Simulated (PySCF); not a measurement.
Gas-phase reaction: 2 TaOF3 + 3 Cl2 ⇌ 2 TaOCl3 + 6 F

Energies from PySCF, thermal terms from the rigid-rotor harmonic-oscillator model, ideal gas at 1 bar. † marks an energy on the PBE0/def2-TZVP geometry and frequencies. Open shells (unrestricted): F (multiplicity 2); the rest are closed-shell singlets. Spin-orbit splitting is ignored; it lowers the true energy and changes the entropy of F. Ta: scalar-relativistic def2 core potential, no spin-orbit coupling. TaOF3: computed as isolated molecules; such fragments, hydroxides, amides, oligomers or adducts are transient or little studied in the gas.

PBE0/def2-SVP† gives ΔH°(298 K) = 1536 kJ.

Problem. What do ωB97X-V/def2-TZVP†, LDA/def2-TZVP†, r2SCAN/def2-TZVP† give?

Solution. ωB97X-V/def2-TZVP†: 1620 kJ; LDA/def2-TZVP†: 2120 kJ; r2SCAN/def2-TZVP†: 1605 kJ. For scale, ΔH°(298 K) is 1536 kJ at this level, 1623 kJ at ωB97M-V/def2-TZVP†, and runs from 799 to 2120 kJ over the 18 levels computed.
